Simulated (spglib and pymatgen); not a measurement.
**SmS: one structure**

Space group Fm-3m (No. 225); a = 5.6620 Å, b = 5.6620 Å, c = 5.6620 Å, α = 90.00°, β = 90.00°, γ = 90.00°

```csv
atom,site,symmetry,x,y,z
Sm,4b,m-3m,0.5000,0.5000,0.5000
S,4a,m-3m,0.0000,0.0000,0.0000
```

Q: Compute the powder pattern for Ag Kα radiation (λ = 0.560885 Å).

A: Simulated powder pattern, Ag Kα, λ = 0.560885 Å (kinematic, ideal powder, no thermal factors, no anomalous dispersion; the 30 strongest lines at most, above 1 %, up to 2θ = 30°):

```tsv
2θ (°)	d (Å)	I/Imax (%)	hkl
9.84	3.269	75	(111)
11.37	2.831	100	(200)
16.11	2.002	79	(220)
18.91	1.707	43	(311)
19.76	1.634	29	(222)
22.85	1.415	14	(400)
24.94	1.299	19	(331)
25.60	1.266	40	(420)
28.09	1.156	30	(422)
29.83	1.090	14	(511)+(333)
```

Structure: Materials Project mp-1269, relaxed with DFT. By spglib and pymatgen, symprec 0.01 Å.
